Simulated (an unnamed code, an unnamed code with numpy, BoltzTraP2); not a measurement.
## PbSe: hole mobility, acoustic against temperature, fitted and tested on a withheld row

System: PbSe, 2 Pb and 2 Se in the cell, space group Cmcm. Cell as run: a = 6.193, b = 6.193, c = 4.368 Å, angles 90.0, 90.0, 140.4°, 4 atoms. From the study “What limits the mobility in PbSe”.

Method: DFT LDA, scalar-relativistic, plane waves, PAW (unnamed code). Settings shared by all rows: cutoff 420 eV. The relaxation-time mobilities include in-scattering, computed again from the inputs after a first pass without it. The continuum model cannot tell whether a carrier traps itself on a few atoms, as holes do in many halides and oxides. Two models stand side by side: the polaron model dresses the carrier and counts polar modes alone, while the relaxation-time model keeps the bare mass and adds acoustic and impurity scattering, so their mobilities need not agree. Hellwarth's formula also reads low where kT is well under the phonon energy, by about 3kT/2ħω. These are closed-form models on parabolic, isotropic bands, good for trends.

Models at n = N_ionised = 1e16 cm^-3; no intervalley or optical deformation scattering.

Computed values, one withheld:

```csv
temperature (K),"hole mobility, acoustic (cm²/Vs)"
100,193000
150,105000
200,68400
300,37200
400,?
500,17300
700,10400
```

Choose a law, fit it, and give the withheld hole mobility, acoustic (temperature = 400 K).

**Law.** Phonon-limited mobilities often follow a power of the temperature over a limited range, a straight line of ln μ against ln T. Only rows from 200 K up are used. In symbols, ln μ = c0 + c1 ln T, with hole mobility, acoustic in cm²/Vs.

**Fit.** Least squares on 4 rows: the means are 5.94195 for ln T and 10.1663 for ln μ; the sums about the means are Sxx = 0.916402 and Sxy = -1.37709. So c1 = Sxy/Sxx = -1.5027 and c0 = 10.1663 − c1 × 5.94195 = 19.095.

```csv
temperature (K),ln T,ln μ,computed,fit,computed − fit
200,5.2983,11.1331,68400,68408.0,-8.0
300,5.7038,10.5241,37200,37193.9,6.1
500,6.2146,9.7585,17300,17263.0,37.0
700,6.5511,9.2496,10400,10411.5,-11.5
```

The exponent is c1 = -1.5, so μ goes as T^-1.5 over this range. This recovers the T^(−3/2) law that the deformation-potential formula has built in.

**Prediction.** At temperature = 400 K, ln T = 5.9915, the fit gives ln μ = 10.0916, so the law predicts 24138.7 cm²/Vs. The computed value is 24200 cm²/Vs, 61.3 above the prediction (0.3 % of it). The row lies between fitted rows, so this is an interpolation.

Wall times in the study that this comes from, which may hold more runs than are used here (LDA, PbSe, 4 atoms), all on 2 threads of AMD EPYC 9R45 (Zen 5), shared host:

| program | run | k-mesh | cutoff | dense mesh | runs | wall time |
| --- | --- | --- | --- | --- | --- | --- |
| unnamed code | SCF | 4×4×4 | 420 eV | – | 1 | 0.8 s |
| unnamed code | cell relaxation | 8×8×6 | 420 eV | – | 3 | 5.5 to 21 s each |
| unnamed code | SCF | 8×8×6 | 420 eV | – | 1 | 5.1 s |
| unnamed code | SCF (altered settings) | 8×8×6 | 420 eV | – | 1 | 0.56 s |
| unnamed code | SCF, dense-mesh levels and bands, from a saved state | 8×8×6 | 420 eV | 14×14×12 | 1 | 11 s |
| unnamed code | SCF and states at listed k-points, from a saved state | 8×8×6 | 420 eV | – | 3 | 4.5 to 7.7 s each |
| BoltzTraP2 | BoltzTraP2 interpolation and integration | – | – | 14×14×12 | 1 | 2.7 s |
| unnamed code | relaxation of atoms and states at listed k-points | 6×6×6 | 420 eV | – | 8 | 5 to 6.3 s each |
| unnamed code | DFPT phonons | 8×8×6 | 420 eV | – | 1 | 4.1 min |

[Launcher and loader lines and one remark on files are left out of these logs.]

[Logs are printed without paths, hosts, clocks, repeated set-up lines and the standing remarks that a program may print on its own settings, such as how far it seeks lower states.]

[Hosts, paths, dates, database ids (printed as entryN), source tags and the programs' standing remarks are cut or masked in the printed files.]
